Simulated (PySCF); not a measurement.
Gas-phase reaction: 2 (CH3)3SiH → Si2H5 + 3 CH3 + C3H6 (propylene)

Computed with PySCF (xtb for GFN2) and rigid-rotor harmonic-oscillator thermochemistry at 1 bar. † marks an energy on the PBE0/def2-TZVP geometry and frequencies; other levels use their own. MP2 and CCSD(T) freeze the core. Open shells (unrestricted): Si2H5 (multiplicity 2), CH3 (multiplicity 2); the rest are closed-shell singlets. GFN2 has no spin-polarisation term. Si2H5: computed as isolated molecules; such fragments, hydroxides, amides, oligomers or adducts are transient or little studied in the gas. MP2 isn't extrapolated to the basis-set limit; its ΔH°(298 K) is 965.1 kJ in def2-SVP and 1018.5 kJ in def2-TZVPP. CCSD(T) isn't extrapolated to the basis-set limit. The harmonic model lacks anharmonicity and excited electronic states, which grow with temperature; levels with a mode under 35 cm⁻¹ are left out. Internal rotation in (CH3)3SiH, Si2H5, C3H6 (propylene) is treated as a harmonic vibration of one conformer, which makes the entropy rough.

```json
[
 {"level": "CCSD(T)/def2-SVP†", "ΔE electronic, kJ": "973", "ΔH°(298 K), kJ": "913", "ΔS°(298 K), J/K": "478", "ΔG°(2000 K), kJ": "-15"},
 {"level": "GFN2-xTB", "ΔE electronic, kJ": "1033", "ΔH°(298 K), kJ": "963", "ΔS°(298 K), J/K": "463", "ΔG°(2000 K), kJ": "49"},
 {"level": "HF/def2-TZVP†", "ΔE electronic, kJ": "758", "ΔH°(298 K), kJ": "698", "ΔS°(298 K), J/K": "478", "ΔG°(2000 K), kJ": "-230"},
 {"level": "M06-2X/def2-TZVP†", "ΔE electronic, kJ": "1053", "ΔH°(298 K), kJ": "993", "ΔS°(298 K), J/K": "478", "ΔG°(2000 K), kJ": "65"},
 {"level": "MP2/def2-SVP†", "ΔE electronic, kJ": "1025", "ΔH°(298 K), kJ": "965", "ΔS°(298 K), J/K": "478", "ΔG°(2000 K), kJ": "37"},
 {"level": "PBE0/def2-TZVP", "ΔE electronic, kJ": "1017", "ΔH°(298 K), kJ": "958", "ΔS°(298 K), J/K": "478", "ΔG°(2000 K), kJ": "29"},
 {"level": "r2SCAN/def2-TZVP†", "ΔE electronic, kJ": "988", "ΔH°(298 K), kJ": "928", "ΔS°(298 K), J/K": "478", "ΔG°(2000 K), kJ": "0"},
 {"level": "LDA/def2-TZVP†", "ΔE electronic, kJ": "1193", "ΔH°(298 K), kJ": "1133", "ΔS°(298 K), J/K": "478", "ΔG°(2000 K), kJ": "205"},
 {"level": "ωB97X-V/def2-TZVP†", "ΔE electronic, kJ": "1064", "ΔH°(298 K), kJ": "1004", "ΔS°(298 K), J/K": "478", "ΔG°(2000 K), kJ": "76"}
]
```
ΔH° is lowest at HF/def2-TZVP† and highest at LDA/def2-TZVP†. No reference value is set beside these.
